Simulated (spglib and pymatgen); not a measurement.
```cif
data_H4Cs8O16V4
_chemical_formula_sum 'Cs8 V4 H4 O16'
_space_group_name_H-M_alt 'Cmc21'
_space_group_IT_number 36
_space_group_name_Hall 'C 2c -2'
_cell_length_a 5.49593
_cell_length_b 12.80724
_cell_length_c 9.04751
_cell_angle_alpha 90.000
_cell_angle_beta 90.000
_cell_angle_gamma 90.000
loop_
_atom_site_label
_atom_site_type_symbol
_atom_site_symmetry_multiplicity
_atom_site_Wyckoff_symbol
_atom_site_fract_x
_atom_site_fract_y
_atom_site_fract_z
_atom_site_occupancy
Cs1 Cs 4 a 0.00000 0.61582 0.44897 1
Cs2 Cs 4 a 0.00000 0.05964 0.10424 1
V1 V 4 a 0.00000 0.30400 0.37722 1
H1 H 4 a 0.00000 0.16945 0.77825 1
O1 O 4 a 0.00000 0.62890 0.04120 1
O2 O 8 b 0.27600 0.33520 0.28062 1
O3 O 4 a 0.00000 0.17219 0.40987 1
```

Problem. What layers does a cut along (001) meet, and what is the surface unit cell?

Solution. Surface mesh 5.496 Å × 6.968 Å, angle 113.2°, area 35.19 Å². The stacking repeats (up to a lateral shift) every 9.048 Å. Layers (atoms within 0.1 Å grouped), per mesh:

```tsv
layer	height (Å)	atoms	gap to next (Å)
1	0.01	H O2	0.88
2	0.90	V	0.30
3	1.19	O	0.35
4	1.54	Cs	0.83
5	2.38	O	0.57
6	2.95	Cs	1.59
7	4.54	H O2	0.88
8	5.42	V	0.30
9	5.71	O	0.35
10	6.07	Cs	0.83
11	6.90	O	0.57
12	7.47	Cs	1.59
```

Structure: Materials Project mp-1096946, relaxed with DFT. Analysis: spglib and pymatgen, 0.01 Å.
